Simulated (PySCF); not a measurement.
C4H4BrF, SMILES CC(Br)=C=CF. Atoms are numbered in the order given.

```xyz
10

C     -1.5453    -1.2375     0.8840
C     -0.3694    -0.4581     0.3918
Br    -0.8475     1.2226    -0.4345
C      0.8947    -0.7889     0.4595
C      2.1649    -1.0970     0.5773
F      2.8394    -1.7987    -0.3463
H     -1.2123    -2.1788     1.3436
H     -2.1117    -0.6502     1.6241
H     -2.2297    -1.4629     0.0507
H      2.7939    -0.8210     1.4323
```
Charge 0, spin multiplicity 1.

Geometry optimised at r2SCAN-D4/def2-SVP. This is a generated structure with no PubChem entry under its InChIKey; it may be hypothetical.

The numbers are results of PySCF 2.14.0 with r2SCAN-D4/def2-SVP, not measurements.

Frequencies are harmonic and unscaled.

Question: List the normal modes with their intensities. (Estimate from the structure and the level; the computed values follow.)

Answer: 
| mode | ν (cm⁻¹) | IR (km/mol) | Raman (Å⁴/amu) | depolarisation | moving atoms (share of kinetic energy) |
|---|---|---|---|---|---|
| 1 | 92 | 0.0 | 2.9 | 0.72 | F 38 %, C 33 %, Br 24 % |
| 2 | 127 | 1.7 | 1.5 | 0.74 | C 55 %, F 29 %, H 15 % |
| 3 | 193 | 0.4 | 0.2 | 0.71 | H 92 % |
| 4 | 268 | 1.8 | 7.7 | 0.62 | C 56 %, H 21 %, F 16 % |
| 5 | 287 | 5.0 | 3.8 | 0.75 | C 53 %, H 30 %, Br 10 % |
| 6 | 386 | 6.2 | 9.5 | 0.15 | C 59 %, Br 19 %, H 12 %, F 9 % |
| 7 | 428 | 8.2 | 5.3 | 0.35 | C 78 %, H 14 % |
| 8 | 558 | 23.1 | 6.5 | 0.21 | C 80 %, H 10 %, F 9 % |
| 9 | 638 | 64.3 | 5.0 | 0.40 | C 74 %, F 16 %, H 9 % |
| 10 | 826 | 9.9 | 4.2 | 0.75 | H 67 %, C 32 % |
| 11 | 908 | 30.7 | 4.9 | 0.37 | C 67 %, H 31 % |
| 12 | 1028 | 1.4 | 0.5 | 0.72 | H 68 %, C 32 % |
| 13 | 1073 | 134.2 | 3.1 | 0.63 | C 49 %, H 48 % |
| 14 | 1112 | 176.8 | 8.2 | 0.19 | C 66 %, F 27 % |
| 15 | 1266 | 8.3 | 18.9 | 0.54 | H 76 %, C 19 % |
| 16 | 1373 | 7.0 | 15.3 | 0.43 | H 78 %, C 22 % |
| 17 | 1428 | 12.6 | 11.1 | 0.63 | H 70 %, C 29 % |
| 18 | 1436 | 14.0 | 13.4 | 0.75 | H 97 % |
| 19 | 1474 | 45.7 | 9.2 | 0.74 | C 54 %, H 45 % |
| 20 | 2070 | 235.3 | 16.0 | 0.46 | C 99 % |
| 21 | 3038 | 7.5 | 210.3 | 0.03 | H 97 % |
| 22 | 3131 | 2.0 | 101.5 | 0.75 | H 91 %, C 9 % |
| 23 | 3161 | 3.9 | 101.7 | 0.75 | H 90 %, C 10 % |
| 24 | 3175 | 4.8 | 184.7 | 0.27 | H 92 %, C 8 % |
